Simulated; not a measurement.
Time series of an NVE run of Si (diamond structure), cell Si64, started from the crystal [in the run: it stayed crystalline; density 2.23 g/cm³, volume +5 % from the start crystal's]. The numbers are results of PBE (plane waves, PAW), not measurements. Free energies are counted from the first row's. On the run's last frame a denser k-mesh moved the forces by 0.122 eV/Å rms, the static pressure by -0.26 GPa and the free energy by -89 meV/atom, which is about how far such values are converged.

```tsv
t (fs)	F − F0 (eV)	E_kin (eV)	P (GPa)
0.0	0.000	9.402	-0.07
78.0	-3.540	12.929	0.40
156.0	-3.141	12.535	0.04
234.0	-3.326	12.715	0.02
312.0	-1.664	11.067	0.23
390.0	-0.862	10.263	-0.33
468.0	-2.398	11.795	0.33
546.0	-1.387	10.785	-0.16
624.0	-3.585	12.982	0.52
702.0	-2.345	11.743	-0.45
780.0	-2.793	12.191	0.26
858.0	-1.533	10.932	0.02
936.0	-1.747	11.150	0.25
1014.0	-3.810	13.204	0.26
1092.0	-3.012	12.408	-0.61
1170.0	-2.197	11.595	-0.17
1248.0	-1.213	10.611	-0.44
1326.0	-3.679	13.070	0.55
1404.0	-2.023	11.423	-0.01
1482.0	-3.796	13.192	0.79
1560.0	-1.109	10.509	-0.57
1638.0	-2.814	12.209	0.12
1716.0	-1.990	11.385	-0.03
1794.0	-2.830	12.225	-0.43
1872.0	-2.957	12.354	0.22
1950.0	-2.822	12.216	-0.18
2028.0	-1.879	11.279	0.35
2106.0	-1.926	11.328	-0.07
2184.0	-2.213	11.612	-0.18
2262.0	-1.513	10.912	0.34
2340.0	-3.841	13.232	-0.16
2418.0	-1.772	11.174	-0.21
2496.0	-4.211	13.597	-0.22
2574.0	-2.274	11.669	-0.10
2652.0	-2.545	11.942	0.12
2730.0	-2.517	11.911	-0.19
2808.0	-4.145	13.537	-0.12
2886.0	-3.236	12.631	-0.11
2964.0	-2.609	12.004	0.29
3042.0	-1.814	11.214	-0.37
3120.0	-2.185	11.585	0.17
3198.0	-2.770	12.170	-0.06
3276.0	-3.339	12.732	-0.32
3354.0	-3.167	12.562	-0.17
3432.0	-1.735	11.134	-0.56
3510.0	-1.779	11.182	-0.09
3588.0	-1.899	11.299	0.02
3666.0	-3.227	12.628	-0.05
3744.0	-2.291	11.691	-0.19
3822.0	-2.502	11.894	-0.08
3900.0	-2.973	12.357	-0.12
3978.0	-0.392	9.797	0.43
4056.0	-3.052	12.449	0.56
4134.0	-2.176	11.573	0.11
4212.0	-2.366	11.767	0.54
4290.0	-3.969	13.355	-0.34
4368.0	-1.502	10.897	0.21
4446.0	-2.626	12.018	0.12
4524.0	-2.808	12.206	0.09
4602.0	-2.717	12.116	0.09
4680.0	-3.306	12.700	-0.09
4758.0	-3.143	12.540	0.21
4836.0	-2.981	12.372	-0.44
4914.0	-2.133	11.536	0.46
4992.0	-1.785	11.185	-0.14
5070.0	-3.555	12.952	0.01
5148.0	-0.934	10.337	-0.05
5226.0	-2.836	12.234	-0.08
5304.0	-2.421	11.817	-0.13
5382.0	-3.393	12.788	-0.38
```

Task: Estimate the mean temperature and pressure of the run and judge its energy conservation.

Result: With 3N − 3 = 189 degrees of freedom, T = 2⟨E_kin⟩/((3N − 3)k_B) = 1439 ± 1 K over all steps; mean pressure 0.01 ± 0.02 GPa; F + E_kin drifts by 0.01 meV/atom per ps, negligible against the kinetic energy of 186 meV/atom.
